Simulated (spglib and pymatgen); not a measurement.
NaErGeO4: a form to analyse

The cell below is in an arbitrary setting: basis, origin, orientation and order of atoms are not standard.

```xyz
28
Lattice="-5.0261 -1.1893 0.8569 -4.8831 -5.2977 -4.0061 -1.8701 -9.4386 7.9191" Properties=species:S:1:pos:R:3 pbc="T T T"
Er    -7.5313    -8.7399     1.1007
Er    -8.5163   -13.4710     5.0688
Er    -4.9203    -6.5339     3.4829
Er    -5.9054   -11.2650     7.4509
Ge    -3.2713    -4.5248     1.8340
Ge    -8.2952    -6.0416    -1.2014
Ge    -4.7463    -9.6999     1.9937
Ge    -3.6642    -9.1158     5.7011
Na    -6.6468   -12.0567     1.8443
Na    -5.7117    -7.3374    -2.1152
Na    -5.7833    -5.2832     0.3163
Na    -6.7183   -10.0025     4.2758
O     -7.7311    -6.0807    -2.9003
O     -3.5070    -7.7846     4.5811
O     -4.9647    -5.1355    -1.8689
O     -5.2770    -9.6154     6.0758
O     -8.1596   -10.3895     2.4759
O     -4.3364    -3.4828     0.9223
O     -5.7388   -10.1074     0.5602
O     -7.2301    -7.0835    -0.2898
O     -9.9296   -12.2203     3.9706
O     -7.6378   -11.6207     5.9519
O     -5.7988    -8.3842     2.5998
O     -6.6018    -5.4309     2.5015
O     -3.7754    -6.2088     1.4933
O     -2.6717    -8.7083     7.1346
O     -2.7650    -3.1683    -1.7176
O     -3.8354    -4.4856     3.5329
```

Q: Determine the space group and list the independent atoms.

A: Orthorhombic, point group mmm, Pearson symbol oP28; the primitive cell holds 28 atoms. Sites, in one of the equivalent choices of origin:

Space group Pnma (No. 62); a = 11.309 Å, b = 6.368 Å, c = 5.235 Å, α = β = γ = 90.00°

```
atom  site  symmetry       x       y       z
----  ----  --------  ------  ------  ------
Na      4b        -1  0.0000  0.0000  0.5000
Er      4c       .m.  0.2232  0.7500  0.0050
Ge      4c       .m.  0.0969  0.2500  0.9461
O       8d         1  0.1743  0.0403  0.7912
O       4c       .m.  0.0470  0.7500  0.1755
O       4c       .m.  0.1100  0.2500  0.2752
```

Structure: Materials Project mp-17487, relaxed with DFT. Analysis: spglib and pymatgen, 0.01 Å.
